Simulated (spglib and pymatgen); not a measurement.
Simulated powder pattern, Cu Kα1, λ = 1.54056 Å (kinematic, ideal powder, no thermal factors, no anomalous dispersion; the 14 strongest lines at most, above 1 %, up to 2θ = 90°):

```csv
2θ (°),I/Imax (%)
13.42,83
26.31,45
27.46,31
31.69,100
34.55,19
41.34,19
45.14,36
45.70,35
47.85,22
53.90,11
56.68,18
74.83,15
75.66,15
84.14,11
```

Q: To which candidate does the pattern belong?
A) DySBr, Pmmn, origin choice 1 (No. 59), a = 4.0681 Å, b = 5.3433 Å, c = 8.5935 Å, α = β = γ = 90.00°
B) Na2ZnS2, Ibam (No. 72), a = 6.3811 Å, b = 11.1404 Å, c = 5.8479 Å, α = β = γ = 90.00°
C) NaDyS2, R-3m, hexagonal axes (No. 166), a = b = 3.9671 Å, c = 19.7792 Å, α = β = 90.00°, γ = 120.00°
D) Na2ZrS3, C2/m (No. 12), a = 6.6530 Å, b = 11.5336 Å, c = 6.9221 Å, α = γ = 90.00°, β = 108.91°

A: C, NaDyS2, R-3m, hexagonal axes (No. 166), a = b = 3.9671 Å, c = 19.7792 Å, α = β = 90.00°, γ = 120.00°

Other candidates: Na2ZrS3, DFT-relaxed, Materials Project mp-1210267; DySBr, DFT-relaxed, Materials Project mp-28928; Na2ZnS2, DFT-relaxed, Materials Project mp-8257.

Coordinates from mp-999490 of the Materials Project (computed, not measured). By spglib and pymatgen, symprec 0.01 Å.
